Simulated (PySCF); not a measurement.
Gas-phase reaction: BF3.H2O + B3O3H3 → BF3 + BH3 + 2 HBO2

Computed with PySCF (xtb for GFN2) and rigid-rotor harmonic-oscillator thermochemistry at 1 bar. † marks an energy on the PBE0/def2-TZVP geometry and frequencies; other levels use their own. MP2 and CCSD(T) freeze the core. 6-31G* has spherical d functions here. All species are closed-shell singlets. B3LYP is the form with VWN-RPA correlation. Adducts (BF3.H2O) have no counterpoise correction, and HF, PBE, BLYP, B3LYP and PBE0 lack dispersion. BF3.H2O: computed as isolated molecules; such fragments, hydroxides, amides, oligomers or adducts are transient or little studied in the gas. MP2 isn't extrapolated to the basis-set limit. CCSD(T) isn't extrapolated to the basis-set limit.

```tsv
level	ΔH°(298 K), kJ
B3LYP/6-31G*	446
CCSD(T)/def2-TZVPP†	440
GFN2-xTB	338
HF/def2-TZVP†	___
MP2/def2-TZVPP†	430
PBE/def2-TZVP†	___
PBE0/def2-QZVP†	444
PBE0/def2-TZVP	___
LDA/def2-TZVP†	___
```

Some entries are withheld; supply them.


- HF/def2-TZVP†, ΔH°(298 K), kJ: 424
- PBE/def2-TZVP†, ΔH°(298 K), kJ: 409
- PBE0/def2-TZVP, ΔH°(298 K), kJ: 447
- LDA/def2-TZVP†, ΔH°(298 K), kJ: 532
